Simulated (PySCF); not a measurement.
Gas-phase reaction: CH3GeH3 + 2 CH2 → GeH3 + C3H7 (i-propyl)

Energies from PySCF (xtb for GFN2), thermal terms from the rigid-rotor harmonic-oscillator model, ideal gas at 1 bar. † marks an energy on the PBE0/def2-TZVP geometry and frequencies; other levels use their own. MP2 freezes the core. Open shells (unrestricted): CH2 (multiplicity 3), GeH3 (multiplicity 2), C3H7 (i-propyl) (multiplicity 2); the rest are closed-shell singlets. GFN2 has no spin-polarisation term. B3LYP is the form with VWN-RPA correlation. Ge: all electrons, no relativistic terms. GeH3: computed as isolated molecules; such fragments, hydroxides, amides, oligomers or adducts are transient or little studied in the gas. MP2 isn't extrapolated to the basis-set limit; its ΔH°(298 K) is -497.6 kJ in def2-SVP and -496.0 kJ in def2-TZVPP. The harmonic model lacks anharmonicity and excited electronic states, which grow with temperature; levels with a mode under 35 cm⁻¹ are left out. Internal rotation in CH3GeH3, C3H7 (i-propyl) is treated as a harmonic vibration of one conformer, which makes the entropy rough.

```json
[
 {"level": "B3LYP/def2-TZVP†", "ΔE electronic, kJ": "-541", "ΔH°(298 K), kJ": "-512", "ΔS°(298 K), J/K": "-136", "ΔG°(1600 K), kJ": "-281"},
 {"level": "GFN2-xTB", "ΔE electronic, kJ": "-825", "ΔH°(298 K), kJ": "-799", "ΔS°(298 K), J/K": "-129", "ΔG°(1600 K), kJ": "-578"},
 {"level": "HF/def2-TZVP†", "ΔE electronic, kJ": "-357", "ΔH°(298 K), kJ": "-327", "ΔS°(298 K), J/K": "-136", "ΔG°(1600 K), kJ": "-97"},
 {"level": "M06-2X/def2-TZVP†", "ΔE electronic, kJ": "-536", "ΔH°(298 K), kJ": "-507", "ΔS°(298 K), J/K": "-136", "ΔG°(1600 K), kJ": "-276"},
 {"level": "MP2/def2-SVP†", "ΔE electronic, kJ": "-527", "ΔH°(298 K), kJ": "-498", "ΔS°(298 K), J/K": "-136", "ΔG°(1600 K), kJ": "-267"},
 {"level": "MP2/def2-TZVPP†", "ΔE electronic, kJ": "-525", "ΔH°(298 K), kJ": "-496", "ΔS°(298 K), J/K": "-136", "ΔG°(1600 K), kJ": "-265"},
 {"level": "PBE0/def2-SVP†", "ΔE electronic, kJ": "-561", "ΔH°(298 K), kJ": "-531", "ΔS°(298 K), J/K": "-136", "ΔG°(1600 K), kJ": "-300"},
 {"level": "r2SCAN/def2-TZVP†", "ΔE electronic, kJ": "-524", "ΔH°(298 K), kJ": "-494", "ΔS°(298 K), J/K": "-136", "ΔG°(1600 K), kJ": "-264"},
 {"level": "ωB97X-V/def2-TZVP†", "ΔE electronic, kJ": "-558", "ΔH°(298 K), kJ": "-529", "ΔS°(298 K), J/K": "-136", "ΔG°(1600 K), kJ": "-298"}
]
```
ΔH° is lowest at GFN2-xTB and highest at HF/def2-TZVP†. No reference value is set beside these.
